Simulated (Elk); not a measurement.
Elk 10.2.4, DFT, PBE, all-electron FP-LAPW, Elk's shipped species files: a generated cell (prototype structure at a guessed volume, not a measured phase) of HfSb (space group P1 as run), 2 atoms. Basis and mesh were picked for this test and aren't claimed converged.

- cell = 3.57, 3.57, 3.57 Å; 90, 90, 90°
- task = ground state
- xctype = 20
- swidth = 0.001 Hartree
- k mesh (ngridk) = 6×6×6
- maxscl = 100
- rgkmax = 7 (default)
- empty states an atom (nempty) = 4 (default)
- epspot (Hartree) = 1e-06 (default)
- epsengy (Hartree) = 0.0001 (default)
- k-points after symmetry = 216
- largest matrix size = 138
- valence states = 29

Settings of this run: mixtype = 1, beta0 = 0.01, tefvit = false; 4 threads, 1 BLAS thread.

| loop | total energy (Hartree) | RMS change in potential |
|---|---|---|
| 1 | -21584.1547722 | - |
| 2 | -21584.6761676 | 0.1602364883 |
| 3 | -21585.3843134 | 0.1482362429 |
| 4 | -21586.1920913 | 0.1344603265 |
| 5 | -21587.0011091 | 0.1203473191 |
| 6 | -21587.7183728 | 0.1070875116 |
| 7 | -21588.2891299 | 0.9538563761E-01 |
| 8 | -21588.7588069 | 0.8542127792E-01 |
| 9 | -21589.0782787 | 0.7739955030E-01 |
| 10 | -21589.1942414 | 0.7093024843E-01 |
| 11 | -21589.0828027 | 0.6521617789E-01 |
| 12 | -21588.7526852 | 0.5953546775E-01 |
| 13 | -21588.2398751 | 0.5353961591E-01 |
| 14 | -21587.5969498 | 0.4724527879E-01 |
| … | … | … |
| 25 | -21582.2240817 | 0.4265342839E-02 |
| 26 | -21582.0856677 | 0.3177978626E-02 |
| 27 | -21581.9799034 | 0.2338017435E-02 |
| 28 | -21581.9002206 | 0.1698136597E-02 |
| 29 | -21581.8410372 | 0.1217530564E-02 |
| 30 | -21581.7977100 | 0.8616938603E-03 |
| 31 | -21581.7664518 | 0.6020157615E-03 |
| 32 | -21581.7442334 | 0.4152493285E-03 |
| … | … | … |
| 41 | -21581.6979719 | 0.9420333219E-05 |
| 42 | -21581.6976719 | 0.6063160455E-05 |
| 43 | -21581.6974967 | 0.3909520584E-05 |
| 44 | -21581.6973924 | 0.2525810566E-05 |
| 45 | -21581.6973337 | 0.1632458601E-05 |
| 46 | -21581.6973007 | 0.1052903680E-05 |
| 47 | -21581.6972841 | 0.6770842787E-06 |
| 48 | -21581.6972758 | - |

It converged after 48 self-consistent loops.

Task: The cycle is slow. Which setting should be changed?

Result: Several could match; the one computed here: beta0 = 0.1 (20 self-consistent loops), all else kept. The other changes of this size gave: beta0 = 0.05 (default) (25). With more settings changed, the fewest of all runs of this system: mixtype = 3 (default), beta0 = not set, mixsdb = 12, broydpm = [0.4, 0.15] (default) (15). The first change moves the result by: energy 0.60 meV/atom. Counts are of single runs.
